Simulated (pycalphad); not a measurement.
**Effect of Zn content in Cu-Zn**

CALPHAD calculation (pycalphad, COST 507 light-alloy database (1999)), 1 atm. No gas phase is included, though pure Zn would boil below 1357 K. The database dates from 1999; later assessments differ in places, in temperatures and in the compounds included. Amounts are mole fractions of atoms. Diffusion is slow at the low end, where real alloys seldom reach equilibrium.

### Question
One of these alloys has its liquidus at 1348 K, its solidus at 1344 K, and holds fcc 1.00 at 700 K. Which?
A. Cu-2.84Zn (at.%)
B. Cu-0.18Zn (at.%)
C. Cu-0.36Zn (at.%)
D. Cu-0.71Zn (at.%)

### Answer
A, Cu-2.84Zn (at.%). The others: Cu-0.18Zn (at.%), liquidus 1357, solidus 1357; Cu-0.36Zn (at.%), liquidus 1357, solidus 1356; Cu-0.71Zn (at.%), liquidus 1355, solidus 1354
